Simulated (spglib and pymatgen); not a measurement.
Space group I4/mmm (No. 139); a = b = 3.861 Å, c = 9.793 Å, α = β = γ = 90.00°

```json
[
 {"atom": "Er", "site": "2a", "symmetry": "4/mmm", "x": "0.0000", "y": "0.0000", "z": "0.0000"},
 {"atom": "Fe", "site": "4d", "symmetry": "-4m2", "x": "0.0000", "y": "0.5000", "z": "0.2500"},
 {"atom": "Si", "site": "4e", "symmetry": "4mm", "x": "0.0000", "y": "0.0000", "z": "0.3727"}
]
```

How many optical modes are there at Γ, of which symmetry, and which show in IR and Raman spectra?

Point group 4/mmm, 5 atoms in the primitive cell, 15 modes. Γ = A1g + B1g + 2Eg + 3A2u + 3Eu. Acoustic: A2u + Eu. IR active: 2A2u + 2Eu. Raman active: A1g + B1g + 2Eg. Silent: none. (Labels as in phonopy's character tables, standard setting.)

Coordinates from mp-5688 of the Materials Project (computed, not measured). Analysis: spglib and pymatgen, 0.01 Å.
